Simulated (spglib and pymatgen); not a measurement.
```yaml
crystal:
  lattice:
    - [4.96896, 0.00000, 0.00000]
    - [0.00000, 4.91345, 0.00000]
    - [-0.21926, 0.00000, 10.91488]
  atoms:
    - { symbol: Ba, position: [0.74308, 0.25000, 0.24110] }
    - { symbol: Ba, position: [0.25692, 0.75000, 0.75890] }
    - { symbol: Bi, position: [0.78207, 0.25000, 0.88053] }
    - { symbol: Bi, position: [0.21793, 0.75000, 0.11947] }
    - { symbol: Bi, position: [0.75213, 0.75000, 0.49905] }
    - { symbol: Bi, position: [0.24787, 0.25000, 0.50095] }
    - { symbol: Pd, position: [0.24912, 0.75000, 0.37552] }
    - { symbol: Pd, position: [0.75088, 0.25000, 0.62448] }
    - { symbol: Pd, position: [0.69827, 0.75000, 0.99861] }
    - { symbol: Pd, position: [0.30173, 0.25000, 0.00139] }
```

Convert this structure to an XYZ file.


```xyz
10
Lattice="4.9690 0.0000 0.0000 0.0000 4.9135 0.0000 -0.2193 0.0000 10.9149" Properties=species:S:1:pos:R:3 pbc="T T T"
Ba     3.6395     1.2284     2.6316
Ba     1.1102     3.6851     8.2833
Bi     3.6930     1.2284     9.6109
Bi     1.0567     3.6851     1.3040
Bi     3.6279     3.6851     5.4471
Bi     1.1218     1.2284     5.4678
Pd     1.1555     3.6851     4.0988
Pd     3.5942     1.2284     6.8161
Pd     3.2507     3.6851    10.8997
Pd     1.4990     1.2284     0.0152
```

The structure is the DFT-relaxed one (GGA, GGA+U or r2SCAN) of Materials Project entry mp-571599. Worked out with spglib and pymatgen to 0.01 Å.
